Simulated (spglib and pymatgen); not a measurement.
**Ta4Ni2N structure problem**

```cif
data_N16Ni32Ta64
_chemical_formula_sum 'Ta64 Ni32 N16'
_space_group_name_H-M_alt 'Fd-3m :1'
_space_group_IT_number 227
_space_group_name_Hall 'F 4d 2 3 -1d'
_cell_length_a 11.61739
_cell_length_b 11.61739
_cell_length_c 11.61739
_cell_angle_alpha 90.000
_cell_angle_beta 90.000
_cell_angle_gamma 90.000
loop_
_atom_site_label
_atom_site_type_symbol
_atom_site_symmetry_multiplicity
_atom_site_Wyckoff_symbol
_atom_site_fract_x
_atom_site_fract_y
_atom_site_fract_z
_atom_site_occupancy
Ta1 Ta 16 c 0.12500 0.12500 0.12500 1
Ta2 Ta 48 f 0.00000 0.00000 0.31577 1
Ni1 Ni 32 e 0.33092 0.33092 0.33092 1
N1 N 16 d 0.62500 0.62500 0.62500 1
```

Q: Which lines does a powder of this crystal give with Cu Kα radiation (λ = 1.54184 Å)?

A: Simulated powder pattern, Cu Kα, λ = 1.54184 Å (kinematic, ideal powder, no thermal factors, no anomalous dispersion; the 30 strongest lines at most, above 1 %, up to 2θ = 90°):

```
2θ (°)  I/Imax (%)             hkl
------  ----------  --------------
25.43          2.7           (311)
26.58          7.0           (222)
30.79          2.4           (400)
33.63           47           (331)
37.94           49           (422)
40.34          100     (511)+(333)
44.10           29           (440)
46.23          3.0           (531)
46.93          2.7           (442)
49.63          5.7           (620)
52.23           11           (622)
54.74          4.7           (444)
56.58          5.6     (551)+(711)
61.29          4.5     (553)+(731)
64.13          3.3           (800)
65.80           14           (733)
68.54           44     (822)+(660)
70.16           15     (555)+(751)
70.69          3.9           (662)
72.82          3.0           (840)
74.39          4.5     (753)+(911)
77.00          4.2           (664)
82.64           21     (933)+(755)
85.18          4.3  (10 2 0)+(862)
86.70          3.9     (951)+(773)
87.20          5.4  (10 2 2)+(666)
```

The structure is the DFT-relaxed one (GGA, GGA+U or r2SCAN) of Materials Project entry mp-1192944. By spglib and pymatgen, symprec 0.01 Å.
